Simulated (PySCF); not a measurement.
Precursor series Nb OH-NH2. Isolated molecules, 0 K electronic values unless said otherwise. One relaxed conformer stands for each flexible species; it need not be the lowest. In the def2 sets, heavy atoms carry core potentials. All members: neutral, multiplicity 1. Level: TPSSh-D3(BJ)/def2-TZVP // PBE-D3(BJ)/def2-SVP (PySCF), beside PBE-D3(BJ)/def2-TZVP // PBE-D3(BJ)/def2-SVP (PySCF) at the same geometries.  Orbital energies are measured against the vacuum level.

```json
[
 {"species": "[Nb(OH)5]", "HOMO, PBE (eV)": "-6.93", "HOMO, TPSSh-D3(BJ) (eV)": "-7.68"},
 {"species": "[Nb(OH)4(NH2)]", "HOMO, PBE (eV)": "-5.95", "HOMO, TPSSh-D3(BJ) (eV)": "-6.60"},
 {"species": "[Nb(OH)(NH2)4]", "HOMO, PBE (eV)": "-5.47", "HOMO, TPSSh-D3(BJ) (eV)": "withheld"},
 {"species": "[Nb(OH)3(NH2)2]", "HOMO, PBE (eV)": "-5.43", "HOMO, TPSSh-D3(BJ) (eV)": "-6.06"},
 {"species": "[Nb(NH2)5]", "HOMO, PBE (eV)": "-5.14", "HOMO, TPSSh-D3(BJ) (eV)": "-5.70"},
 {"species": "[Nb(OH)2(NH2)3]", "HOMO, PBE (eV)": "-4.97", "HOMO, TPSSh-D3(BJ) (eV)": "-5.58"}
]
```

Problem. Fit y = a + b·x, y being the HOMO at the first level, to the 5 complete rows by least squares, with x = the PBE value in eV. Give a, b and the rms residual, and predict the withheld value.

Solution. Means of the 5 rows: x̄ = -5.684, ȳ = -6.324 eV. Σ(x − x̄)² = 2.4935 and Σ(x − x̄)(y − ȳ) = 2.7007, so b = 1.083 and a = ȳ − b·x̄ = -0.168 eV. The rms residual is 0.022 eV. At x = -5.47 the line gives -6.09 eV. The run for [Nb(OH)(NH2)4] gave -6.08 eV, so the line is off by 0.01 eV, within twice the rms residual.

Codes: PySCF.
